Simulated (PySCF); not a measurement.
H₂I₂Si, triplet, at the geometry of the source list (a higher spin typed on purpose: for a closed-shell molecule this is an excited state) (all electrons, no relativity). Base run: PySCF with HF/3-21G.

PySCF was given this input:
```python
from pyscf import gto, scf

mol = gto.Mole()
mol.atom = '''
    Si   -0.003900   -0.265800    0.005500
    I     2.015500    1.134100    0.005100
    I    -1.981100    1.192000   -0.053400
    H    -0.032900   -1.004300    1.251400
    H     0.002400   -1.056000   -1.208600
'''
mol.basis = '3-21g'
mol.charge = 0
mol.spin = 2
mol.verbose = 4
mol.build()

mf = scf.UHF(mol)
mf.kernel()
```

Variants of this job, named by their change:

```
change            basis functions        E (Eh)   HOMO (eV)  dipole (D)  core-seconds (rough)
----------------  ---------------  ------------  ----------  ----------  --------------------
base                           79  -14062.99672       -5.00        1.34                     2
basis = STO-3G                 65  -13987.97973       -1.17        2.07                     2
basis = 6-311G**       (withheld)    (withheld)  (withheld)  (withheld)                    30
```

Question: Fill in the missing entries.

Answer: 
- basis = 6-311G**, basis functions: 162
- basis = 6-311G**, E (Eh): -14123.61437
- basis = 6-311G**, HOMO (eV): -4.91
- basis = 6-311G**, dipole (D): 0.61

Totals compare only among sets that treat the same electrons; sets with core potentials leave the core out.

Open shells are given as the SCF converged; they aren't shown to be the lowest states, and a large step between rows can be another state.
